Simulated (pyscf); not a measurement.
H₂N–In(NH₂)–OH + CH₄ → H₃C–In(NH₂)–NH₂ + H₂O, a four-centre exchange (singlet surface; In–O, C–H broken, C–In, H–O formed). Optimised with ωB97X-D3(BJ)/def2-SVP in PySCF. Energies in kJ/mol from the separated reactants.

Small-basis levels: PySCF, no dispersion term, spherical d functions. AM1 to PM7: differences of heats of formation from MOPAC, which are fitted to 298 K values and so differ in kind from electronic energies by zero-point and thermal terms. Cost: rough CPU time at the saddle relative to B3LYP/6-31G*+LANL2DZ, from one job on a shared machine.

| level | barrier | reaction energy | cost |
|---|---|---|---|
| HF/6-31G*+LANL2DZ | (withheld) | +86.8 | 0.1 |
| MP2/6-31G*+LANL2DZ | 152.3 | +103.1 | 0.1 |
| SVWN5/6-31G*+LANL2DZ | 60.8 | +84.2 | 0.9 |
| PBE/6-31G*+LANL2DZ | 107.6 | +91.6 | 1 |
| B3LYP/LANL2DZ | 146.7 | +95.5 | 0.7 |
| B3LYP/6-31G*+LANL2DZ | 138.1 | +97.3 | 1 |
| M06-2X/6-31G*+LANL2DZ | 121.3 | +83.8 | 2 |
| B3LYP/6-311+G**+LANL2DZ | 147.2 | +71.1 | 2 |
| B3LYP/def2-SVP | 121.1 | +60.1 | 2 |
| AM1 | 66.5 | -149.2 | – |
| PM3 | (withheld) | -60.2 | – |
| PM7 | 169.1 | +16.0 | – |
| ωB97M-D3(BJ)/def2-TZVP | (withheld) | +49.4 | – |

Question: What belongs in the gaps?

Answer: 
- HF/6-31G*+LANL2DZ, barrier: 199.3
- PM3, barrier: 139.8
- ωB97M-D3(BJ)/def2-TZVP, barrier: 129.9

Against the last row the barrier runs from -69.1 (SVWN5/6-31G*+LANL2DZ) to +69.4 kJ/mol (HF/6-31G*+LANL2DZ). At SVWN5/6-31G*+LANL2DZ this geometry lies under one side, so the entry may be no barrier of that level: it is a single point on another level's saddle. ωB97M-D3(BJ)/def2-TZVP has limits of its own. On the product side the descent ends in an adduct with a In–O contact (not fully relaxed), 60.2 kJ/mol under the separated species and 136.0 kJ/mol under the saddle at ωB97X-D3(BJ)/def2-TZVP. What is counted as broken (In–O) persists as a longer contact in the product adduct; parting that adduct is a step of its own. This is the saddle that the search found; another between the same sides may lie lower. In the def2 sets elements past Kr carry core potentials, without spin-orbit coupling.
